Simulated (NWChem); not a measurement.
Two isomers of C4H7N, each optimised at PBE-D3(BJ)/def2-SVP with NWChem. Flexible species stand in one conformer each, which need not be the lowest. 

A: C(=C=C)CN
B: C(CCN)#C

Which is lower in energy, by how much, and how do their other properties compare?

A is lower by 6.6 kcal/mol in electronic energy; with zero-point energies, B − A = 7.2 kcal/mol.
|  | A | B |
|---|---|---|
| highest occupied level (eV) | -5.29 | -5.16 |
| orbital gap (eV) | 4.58 | 5.27 |
| dipole (D) | 0.87 | 1.20 |
| highest harmonic frequency (cm⁻¹) | 3470 | 3484 |
| zero-point energy (kcal/mol) | 61.9 | 62.4 |
